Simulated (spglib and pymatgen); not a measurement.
```cif
data_Al2Ni4
_chemical_formula_sum 'Al2 Ni4'
_space_group_name_H-M_alt 'P-3m1'
_space_group_IT_number 164
_space_group_name_Hall '-P 3 2"'
_cell_length_a 3.97400
_cell_length_b 3.97400
_cell_length_c 4.90426
_cell_angle_alpha 90.000
_cell_angle_beta 90.000
_cell_angle_gamma 120.000
loop_
_atom_site_label
_atom_site_type_symbol
_atom_site_symmetry_multiplicity
_atom_site_Wyckoff_symbol
_atom_site_fract_x
_atom_site_fract_y
_atom_site_fract_z
_atom_site_occupancy
Al1 Al 2 d 0.33333 0.66667 0.18987 1
Ni1 Ni 2 d 0.66667 0.33333 0.31489 1
Ni2 Ni 1 b 0.00000 0.00000 0.50000 1
Ni3 Ni 1 a 0.00000 0.00000 0.00000 1
```

Question: What layers does a cut along (110) meet, and what is the surface unit cell?

Answer: Surface mesh 4.904 Å × 6.883 Å, angle 90.0°, area 33.76 Å². The stacking repeats (up to a lateral shift) every 1.987 Å. Layers (atoms within 0.1 Å grouped), per mesh:

| layer | height (Å) | atoms | gap to next (Å) |
|---|---|---|---|
| 1 | 0.00 | Al2 Ni4 | 1.99 |

The structure is the DFT-relaxed one (GGA, GGA+U or r2SCAN) of Materials Project entry mp-1025044. Analysis: spglib and pymatgen, 0.01 Å.
